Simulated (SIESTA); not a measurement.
## Predicting one run from its neighbours: the energy against the mesh, CdS (R3m, 2 atoms in the cell)

```xyz
2
Lattice="0.0000 2.8954 2.8954 2.8954 0.0000 2.8954 2.8954 2.8954 0.0000" Properties=species:S:1:pos:R:3 pbc="T T T"
Cd     0.0289     0.0289     0.0289
S      1.4477     1.4477     1.4477
```

Method: GGA PBE, numerical atomic orbitals TZP, PseudoDojo PBE standard norm-conserving potentials (rewritten from UPF to PSML) in SIESTA.

Base settings: XC.functional = GGA; XC.authors = PBE; potentials = PseudoDojo PBE standard; PAO.BasisSize = TZP; PAO.EnergyShift = 0.01 Ry; MeshCutoff = 300 Ry; kgrid.MonkhorstPack = 7 7 7; OccupationFunction = FD; ElectronicTemperature = 20 meV; MaxSCFIterations = 150.

The last step of the ladder, which sets the zero, is kgrid.MonkhorstPack = 21 21 21.

The starting cell has typed, rounded lattice constants, without a prior relaxation at this level. Its lattice was rescaled by up to half a per cent. One atom was moved a little off its site on purpose. Values carry the incompleteness of an atom-centred basis.

In a gapped crystal the sum over the mesh converges exponentially with the size of the supercell that the mesh stands for: ln(ΔF) = a + b·N.

```
kgrid.MonkhorstPack  divisions along the first axis  F less the last step's (meV/atom)  ln of it
-------------------  ------------------------------  ---------------------------------  --------
3 3 3                                             3                              76.99     4.344
4 4 4                                             4                              16.07     2.777
5 5 5                                             5                               3.94     1.371
6 6 6                                             6                                  ?         ?
7 7 7                                             7                               0.37    -0.994
```

**Question.** Fit the line to the 4 rows given and predict the withheld one.

**Answer.** Means: x̄ = 4.7500, ȳ = 1.8745. Σ(x − x̄)(y − ȳ) = -11.58 and Σ(x − x̄)² = 8.750, so b = -1.323 and a = ȳ − b·x̄ = 8.1587; each further division cuts the miss by a factor of 3.8. The largest residual of the fitted rows is 0.17. At x = 6 the line gives 0.221, that is 1.25 meV/atom. The run gave 1.13 meV/atom, a miss of 0.12 meV/atom (11 %). The table is a window of a longer ladder. The rows were chosen because the form fits them, the withheld one included, so this shows the method and is no test of the form.

Left out of this page: 10 runs of the series outside the window shown, repeating another row's setting, or not comparable.
